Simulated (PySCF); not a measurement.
Gas-phase reaction: 2 GeH2Cl2 ⇌ GeH3Cl + GeHCl + Cl2

Computed with PySCF and rigid-rotor harmonic-oscillator thermochemistry at 1 bar. † marks an energy on the PBE0/def2-TZVP geometry and frequencies; other levels use their own. 6-31G* has spherical d functions here. All species are closed-shell singlets. B3LYP is the form with VWN-RPA correlation. Ge: all electrons, no relativistic terms. GeHCl: computed as isolated molecules; such fragments, hydroxides, amides, oligomers or adducts are transient or little studied in the gas. The harmonic model lacks anharmonicity and excited electronic states, which grow with temperature; levels with a mode under 35 cm⁻¹ are left out.

```
level               ΔE electronic, kJ  ΔH°(298 K), kJ  ΔS°(298 K), J/K  ΔG°(2000 K), kJ
------------------  -----------------  --------------  ---------------  ---------------
B3LYP/6-31G*                      398             389              149              109
PBE/def2-SVP                      417             408              149              128
LDA/def2-TZVP†                    435             426              149              145
ωB97M-V/def2-TZVP†                422             414              149              133
ωB97X-V/def2-TZVP†                440             431              149              150
```
ΔH° is lowest at B3LYP/6-31G* and highest at ωB97X-V/def2-TZVP†. No reference value is set beside these.
